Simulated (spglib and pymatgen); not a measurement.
Space group P2₁/c (No. 14); a = 5.0238 Å, b = 8.2062 Å, c = 8.9141 Å, α = γ = 90.00°, β = 121.78°

```csv
atom,site,symmetry,x,y,z
Li,4e,1,0.0129,0.6350,0.1016
Co,2a,-1,0.0000,0.0000,0.0000
S,4e,1,0.3346,0.3042,0.3017
O,4e,1,0.1822,0.4176,0.1522
O,4e,1,0.2045,0.1355,0.2462
O,4e,1,0.2809,0.3518,0.4455
O,4e,1,0.3195,0.8027,0.1240
```

Primitive lattice vectors (Å):
```
 5.0238   0.0000   0.0000
 0.0000   8.2062   0.0000
-4.6943   0.0000   7.5779
```

### Question
Give the reciprocal lattice vectors (with 2π) and the volume of the Brillouin zone.

### Answer
rows in 1/Å:
```
1.2507  0.0000  0.7748
0.0000  0.7657  0.0000
0.0000  0.0000  0.8292
```

Zone volume 0.7940 Å⁻³.

### Question
How many irreducible k-points remain of a Γ-centred 10×6×6 mesh, with time reversal?

### Answer
128 of 360.

The structure is the DFT-relaxed one (GGA, GGA+U or r2SCAN) of Materials Project entry mp-1194281. (spglib and pymatgen; tolerance 0.01 Å.)
